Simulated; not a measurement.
**Quick settings and what they miss: ZnAg3 (P1, 8 atoms in the cell)**

Self-consistent single point.

```
ZnAg3
1.0
    5.68868     0.00000     0.00000
   -2.84434     4.92654     0.00000
    0.00000     0.00000     4.69993
Zn Ag
2 6
Direct
  0.34475   0.66722   0.75760
  0.66144   0.33463   0.25225
  0.17200   0.32917   0.24779
  0.82376   0.65891   0.74409
  0.84026   0.18289   0.74896
  0.16792   0.83578   0.23516
  0.66194   0.83113   0.25185
  0.32793   0.16027   0.76230
```

Method: PBEsol, PAW files made with PBE (plane waves).

Base settings: basis.ecutwfc = 30.9 Ry; kpoints.mp_grid.grid = 4 4 4; hamiltonian.xc = pbesol; hamiltonian.pseudopotentials = {kind: paw} (the program's default PAW files); scf.occupations.method = cold; scf.occupations.width = 0.0037 Ry.

Tight run (finer mesh or higher cutoff; not a proven limit): basis.ecutwfc: 30.9 Ry → 43.4 Ry; kpoints.mp_grid.grid: 4 4 4 → 6 6 6; scf.convergence.dr2_threshold: default (1e-07 eV) → 1e-09 eV. It gave Fermi level (on the code's own zero) 15.88 eV; pressure -2.94 GPa; largest force (vector length) 0.632 eV/Å.

Quick runs, as changes from the base:
- A: the base itself
- B: basis.ecutwfc: 30.9 Ry → 15.4 Ry; kpoints.mp_grid.grid: 4 4 4 → 2 2 2; hamiltonian.xc: pbesol → lda; scf.occupations.method: cold → fermi_dirac; scf.occupations.width: 0.0037 Ry → 0.0367 Ry [LDA (PW92)]
- C: basis.ecutwfc: 30.9 Ry → 24.6 Ry; kpoints.mp_grid.grid: 4 4 4 → 2 2 2; scf.convergence.dr2_threshold: default (1e-07 eV) → 0.001 eV
- D: basis.ecutwfc: 30.9 Ry → 21.7 Ry
- E: basis.ecutwfc: 30.9 Ry → 24.6 Ry; kpoints.mp_grid.grid: 4 4 4 → 6 6 6; hamiltonian.xc: pbesol → lda; kpoints.mp_grid.shift: default → 0.5 0.5 0.5 [LDA (PW92)]

Energies are extrapolated to zero smearing width, which holds to low order in the width alone.

Dashes: energy of B, E, another energy zero.

† marks runs with another functional, U, potentials or spin treatment: their distance from the tight run is not a convergence error alone.

The count of work is k-points × plane waves × bands × iterations; it is no time. 

Pressures in the table are the program's without its Pulay estimate, at a fixed set of plane waves; the tight run's value above holds the estimate.

The starting cell comes from a database of computed structures (which also holds hypothetical and non-ambient phases and stackings), without a prior relaxation at this level. Its atoms were displaced at random from the sites of space group no. 194. In the base run, with a pressure of about -3 GPa the cell is away from its equilibrium volume at this level. Without a gap this mesh is coarse (it stands for a supercell whose shortest vector is 19 Å).

```csv
run,energy less tight (meV/atom),pressure less tight (GPa),largest miss in a force vector (eV/Å),count of work / tight
A,3.7,-0.29,0.039,0.16
B†,–,-283.84,0.762,0.012
C,151.0,-1.25,0.204,0.015
D,116.1,-11.61,0.054,0.082
E†,–,-6.01,0.089,0.33
```

Among the runs at the tight run's level, the energy misses run from 3.7 to 151.0 meV/atom.

Left out of this page: 1 run of the series outside the window shown, repeating another row's setting, or not comparable.

Keys are those of the program.
